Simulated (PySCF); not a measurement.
Gas-phase reaction: TiCl4 + 4 NH3 → Ti(NH2)4 + 4 Cl + 4 H

Energies from PySCF, thermal terms from the rigid-rotor harmonic-oscillator model, ideal gas at 1 bar. † marks an energy on the PBE0/def2-TZVP geometry and frequencies; other levels use their own. CCSD(T) freezes the core. 6-31G* has spherical d functions here. Open shells (unrestricted): Cl (multiplicity 2), H (multiplicity 2); the rest are closed-shell singlets. Spin-orbit splitting is ignored; it lowers the true energy and changes the entropy of Cl. B3LYP is the form with VWN-RPA correlation. Ti(NH2)4: computed as isolated molecules; such fragments, hydroxides, amides, oligomers or adducts are transient or little studied in the gas. CCSD(T) isn't extrapolated to the basis-set limit. Warning, large T1 diagnostic: Ti(NH2)4, TiCl4 (CCSD(T)/def2-SVP†).

CCSD(T)/def2-SVP† gives ΔH°(298 K) = 1882 kJ.

### Question
What do B3LYP/6-31G*, r2SCAN/def2-TZVP†, BLYP/def2-TZVP† give?

### Answer
B3LYP/6-31G*: 1902 kJ; r2SCAN/def2-TZVP†: 2032 kJ; BLYP/def2-TZVP†: 1985 kJ. For scale, ΔH°(298 K) is 1882 kJ at this level, 2015 kJ at ωB97M-V/def2-TZVP†, and runs from 1386 to 2257 kJ over the 18 levels computed.
